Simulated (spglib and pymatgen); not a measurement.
Space group Pna2₁ (No. 33); a = 8.5215 Å, b = 8.9596 Å, c = 5.2706 Å, α = β = γ = 90.00°

| atom | site | symmetry | x | y | z |
|---|---|---|---|---|---|
| K | 4a | 1 | 0.0046 | 0.2348 | 0.0280 |
| Zn | 4a | 1 | 0.1929 | 0.5884 | 0.0189 |
| P | 4a | 1 | 0.2104 | 0.4263 | 0.5233 |
| O | 4a | 1 | 0.2424 | 0.0645 | 0.8669 |
| O | 4a | 1 | 0.0330 | 0.4161 | 0.5492 |
| O | 4a | 1 | 0.2728 | 0.2869 | 0.3875 |
| O | 4a | 1 | 0.2171 | 0.9412 | 0.2905 |

**Question.** Compute the powder pattern for Cu Kα radiation (λ = 1.54184 Å).

**Answer.** Simulated powder pattern, Cu Kα, λ = 1.54184 Å (kinematic, ideal powder, no thermal factors, no anomalous dispersion; the 30 strongest lines at most, above 1 %, up to 2θ = 90°):

```json
[
 {"2θ (°)": "14.34", "d (Å)": "6.175", "I/Imax (%)": "51", "hkl": "(110)"},
 {"2θ (°)": "19.54", "d (Å)": "4.543", "I/Imax (%)": "14", "hkl": "(011)"},
 {"2θ (°)": "19.82", "d (Å)": "4.480", "I/Imax (%)": "8.0", "hkl": "(020)"},
 {"2θ (°)": "20.85", "d (Å)": "4.261", "I/Imax (%)": "50", "hkl": "(200)"},
 {"2θ (°)": "22.42", "d (Å)": "3.965", "I/Imax (%)": "8.8", "hkl": "(120)"},
 {"2θ (°)": "26.91", "d (Å)": "3.313", "I/Imax (%)": "8.6", "hkl": "(201)"},
 {"2θ (°)": "28.16", "d (Å)": "3.169", "I/Imax (%)": "43", "hkl": "(121)"},
 {"2θ (°)": "28.73", "d (Å)": "3.108", "I/Imax (%)": "100", "hkl": "(211)"},
 {"2θ (°)": "28.92", "d (Å)": "3.087", "I/Imax (%)": "51", "hkl": "(220)"},
 {"2θ (°)": "33.08", "d (Å)": "2.708", "I/Imax (%)": "14", "hkl": "(310)"},
 {"2θ (°)": "34.02", "d (Å)": "2.635", "I/Imax (%)": "47", "hkl": "(002)"},
 {"2θ (°)": "34.52", "d (Å)": "2.598", "I/Imax (%)": "98", "hkl": "(031)"},
 {"2θ (°)": "37.09", "d (Å)": "2.424", "I/Imax (%)": "13", "hkl": "(112)"},
 {"2θ (°)": "41.13", "d (Å)": "2.195", "I/Imax (%)": "9.9", "hkl": "(122)"},
 {"2θ (°)": "41.35", "d (Å)": "2.183", "I/Imax (%)": "17", "hkl": "(321)"},
 {"2θ (°)": "42.43", "d (Å)": "2.130", "I/Imax (%)": "18", "hkl": "(400)"},
 {"2θ (°)": "45.24", "d (Å)": "2.004", "I/Imax (%)": "15", "hkl": "(222)"},
 {"2θ (°)": "45.76", "d (Å)": "1.983", "I/Imax (%)": "7.5", "hkl": "(240)"},
 {"2θ (°)": "48.19", "d (Å)": "1.889", "I/Imax (%)": "20", "hkl": "(312)"},
 {"2θ (°)": "55.04", "d (Å)": "1.668", "I/Imax (%)": "15", "hkl": "(341)"},
 {"2θ (°)": "55.80", "d (Å)": "1.647", "I/Imax (%)": "9.2", "hkl": "(431)"},
 {"2θ (°)": "57.68", "d (Å)": "1.598", "I/Imax (%)": "9.7", "hkl": "(213)"},
 {"2θ (°)": "58.23", "d (Å)": "1.584", "I/Imax (%)": "9.9", "hkl": "(242)"},
 {"2θ (°)": "58.56", "d (Å)": "1.576", "I/Imax (%)": "7.9", "hkl": "(251)"},
 {"2θ (°)": "60.74", "d (Å)": "1.525", "I/Imax (%)": "17", "hkl": "(521)"},
 {"2θ (°)": "61.21", "d (Å)": "1.514", "I/Imax (%)": "25", "hkl": "(033)"},
 {"2θ (°)": "62.16", "d (Å)": "1.493", "I/Imax (%)": "11", "hkl": "(060)"},
 {"2θ (°)": "66.12", "d (Å)": "1.413", "I/Imax (%)": "13", "hkl": "(512)"},
 {"2θ (°)": "71.88", "d (Å)": "1.314", "I/Imax (%)": "7.2", "hkl": "(541)"},
 {"2θ (°)": "72.80", "d (Å)": "1.299", "I/Imax (%)": "8.3", "hkl": "(062)"}
]
```

Coordinates from mp-18591 of the Materials Project (computed, not measured). Worked out with spglib and pymatgen to 0.01 Å.
